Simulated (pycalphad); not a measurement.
CALPHAD calculation (pycalphad, COST 507 light-alloy database (1999)), 1 atm. The database dates from 1999; later assessments differ in places, in temperatures and in the compounds included. Amounts are mole fractions of atoms. Diffusion is slow at the low end, where real alloys seldom reach equilibrium.

Give the equilibrium state of Ti-9.834Mo (wt.%) at 850 K.

HCP_A3, fraction 0.759, with 0.82 Mo wt.%; BCC_A2, fraction 0.241, with 33.6 Mo wt.%.

BCC_A2 is bcc; HCP_A3 is hcp.
